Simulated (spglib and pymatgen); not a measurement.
**Ti₄CN₃: one structure**

Space group R-3m, hexagonal axes (No. 166); a = b = 3.0130 Å, c = 29.5694 Å, α = β = 90.00°, γ = 120.00°

| atom | site | symmetry | x | y | z |
|---|---|---|---|---|---|
| Ti | 6c | 3m | 0.0000 | 0.0000 | 0.3744 |
| Ti | 6c | 3m | 0.0000 | 0.0000 | 0.1253 |
| C | 3b | -3m | 0.0000 | 0.0000 | 0.5000 |
| N | 6c | 3m | 0.0000 | 0.0000 | 0.2512 |
| N | 3a | -3m | 0.0000 | 0.0000 | 0.0000 |

Task: Which lines does a powder of this crystal give with Cu Kα radiation (λ = 1.54184 Å)?

Result: Simulated powder pattern, Cu Kα, λ = 1.54184 Å (kinematic, ideal powder, no thermal factors, no anomalous dispersion; the 30 strongest lines at most, above 1 %, up to 2θ = 90°):

```
2θ (°)  I/Imax (%)          hkl
------  ----------  -----------
36.46           18   (0 0 0 12)
36.52           54   (1 0 -1 4)
42.40          100   (0 1 -1 8)
61.48           28  (1 0 -1 16)
61.56           28   (1 1 -2 0)
73.64          6.4  (0 1 -1 20)
73.71           13  (1 1 -2 12)
73.74          6.4   (0 2 -2 4)
77.47          4.3   (0 0 0 24)
77.60           13   (2 0 -2 8)
```

Coordinates from mp-1217107 of the Materials Project (computed, not measured). Worked out with spglib and pymatgen to 0.01 Å.
